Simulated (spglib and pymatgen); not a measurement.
Input:

```
BiSbPt2
1.0
    4.27592     0.00000     0.00000
   -2.13796     3.70306     0.00000
    0.00000     0.00000     5.55270
Sb Bi Pt
1 1 2
Cartesian
  0.00000   0.00000   2.77635
  2.13796   1.23435   0.00000
  0.00000   2.46870   4.13687
  0.00000   2.46870   1.41583
```

Task: Find the space group, the conventional cell and the occupied Wyckoff positions.

Result: Hexagonal, point group -6m2, Pearson symbol hP4; the primitive cell holds 4 atoms. Sites, in one of the equivalent choices of origin:

Space group P-6m2 (No. 187); a = 4.2759 Å, b = 4.2759 Å, c = 5.5527 Å, α = 90.00°, β = 90.00°, γ = 120.00°

| atom | site | symmetry | x | y | z |
|---|---|---|---|---|---|
| Sb | 1b | -6m2 | 0.0000 | 0.0000 | 0.5000 |
| Bi | 1e | -6m2 | 0.6667 | 0.3333 | 0.0000 |
| Pt | 2h | 3m. | 0.3333 | 0.6667 | 0.2550 |

Structure: Materials Project mp-1227296, relaxed with DFT. (spglib and pymatgen; tolerance 0.01 Å.)
